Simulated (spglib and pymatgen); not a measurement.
CaEu$_{3}$: hexagonal, a = 7.9983 Å, b = 7.9983 Å, c = 6.3777 Å, α = 90.00°, β = 90.00°, γ = 120.00°.

Problem. Give the spacings of the planes (313) and (032) and the angle between them.

Solution. d(313) = 1.425 Å, d(032) = 1.870 Å, angle between normals 35.9°; both lie in the zone [-7 -6 9].

Problem. Give the spacings of the planes (010) and (121) and the angle between them.

Solution. d(010) = 6.927 Å, d(121) = 2.422 Å, angle between normals 29.1°; both lie in the zone [1 0 -1].

Problem. Compute d for (1 3 -2) and (1 -2 3) and their interplanar angle.

Solution. d(1 3 -2) = 1.646 Å, d(1 -2 3) = 1.877 Å, angle between normals 138.2°; both lie in the zone [1 -1 -1].

Structure: Materials Project mp-1183604, relaxed with DFT. Analysis: spglib and pymatgen, 0.01 Å.
